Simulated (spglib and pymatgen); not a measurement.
Data:

```cif
data_Cd2Mo2O12Te2
_chemical_formula_sum 'Cd2 Te2 Mo2 O12'
_space_group_name_H-M_alt 'P 1'
_space_group_IT_number 1
_cell_length_a 5.36157
_cell_length_b 5.36157
_cell_length_c 9.34556
_cell_angle_alpha 90.000
_cell_angle_beta 90.000
_cell_angle_gamma 90.000
loop_
_space_group_symop_operation_xyz
  'x, y, z'
loop_
_atom_site_label
_atom_site_type_symbol
_atom_site_fract_x
_atom_site_fract_y
_atom_site_fract_z
_atom_site_occupancy
Cd1 Cd 0.00000 0.00000 0.50000 1
Cd2 Cd 0.50000 0.50000 0.50000 1
Te1 Te 0.50000 0.00000 0.75551 1
Te2 Te 0.00000 0.50000 0.24449 1
Mo1 Mo 0.50000 0.00000 0.18636 1
Mo2 Mo 0.00000 0.50000 0.81364 1
O1 O 0.68206 0.18206 0.07290 1
O2 O 0.18206 0.31794 0.92710 1
O3 O 0.31794 0.81794 0.07290 1
O4 O 0.81794 0.68206 0.92710 1
O5 O 0.19197 0.69197 0.37772 1
O6 O 0.69197 0.80803 0.62228 1
O7 O 0.80803 0.30803 0.37772 1
O8 O 0.30803 0.19197 0.62228 1
O9 O 0.78120 0.28120 0.71458 1
O10 O 0.28120 0.21880 0.28542 1
O11 O 0.21880 0.71880 0.71458 1
O12 O 0.71880 0.78120 0.28542 1
```

### Question
Determine the space group and list the independent atoms.

### Answer
Tetragonal, point group -42m, Pearson symbol tP18; the primitive cell holds 18 atoms. Sites, in one of the equivalent choices of origin:

Space group P-42₁m (No. 113); a = b = 5.362 Å, c = 9.346 Å, α = β = γ = 90.00°

```tsv
atom	site	symmetry	x	y	z
Cd	2b	-4..	0.5000	0.5000	0.5000
Te	2c	2.mm	0.0000	0.5000	0.2445
Mo	2c	2.mm	0.5000	0.0000	0.1864
O	4e	..m	0.6821	0.1821	0.0729
O	4e	..m	0.3080	0.1920	0.6223
O	4e	..m	0.2812	0.2188	0.2854
```

The structure is the DFT-relaxed one (GGA, GGA+U or r2SCAN) of Materials Project entry mp-555560. Worked out with spglib and pymatgen to 0.01 Å.
